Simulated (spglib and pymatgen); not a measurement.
```yaml
crystal:
  lattice:
    - [-2.15226, 2.15226, 5.53989]
    - [2.15226, -2.15226, 5.53989]
    - [2.15226, 2.15226, -5.53989]
  atoms:
    - { symbol: Pr, position: [0.00000, 0.00000, 0.00000] }
    - { symbol: Ag, position: [0.75000, 0.25000, 0.50000] }
    - { symbol: Ag, position: [0.25000, 0.75000, 0.50000] }
    - { symbol: Ge, position: [0.61006, 0.61006, 0.00000] }
    - { symbol: Ge, position: [0.38994, 0.38994, 0.00000] }
```

### Question
Compute the reciprocal basis b1, b2, b3 (a_i·b_j = 2π δ_ij).

### Answer
rows in 1/Å:
```
0.0000  1.4597  0.5671
1.4597  0.0000  0.5671
1.4597  1.4597  0.0000
```

Zone volume 2.416 Å⁻³.

### Question
How many irreducible k-points remain of a Γ-centred 8×8×8 mesh, with time reversal?

### Answer
59 of 512.

### Question
Give a standard band path and its points in this reciprocal basis.

### Answer
Several could match; the one computed here: the path of Hinuma et al. (seekpath, lattice type tI2): Γ–X, X–P, P–N, N–Γ, Γ–M, M–S, S_0–Γ, X–R, G–M.

```csv
point,k1,k2,k3
Γ,0.0000,0.0000,0.0000
X,0.0000,0.0000,0.5000
P,0.2500,0.2500,0.2500
N,0.0000,0.5000,0.0000
M,0.5000,0.5000,-0.5000
S,0.2877,0.7123,-0.2877
S_0,-0.2877,0.2877,0.2877
R,-0.0755,0.0755,0.5000
G,0.5000,0.5000,-0.0755
```

Coordinates from mp-5564 of the Materials Project (computed, not measured). (spglib and pymatgen; tolerance 0.01 Å.)
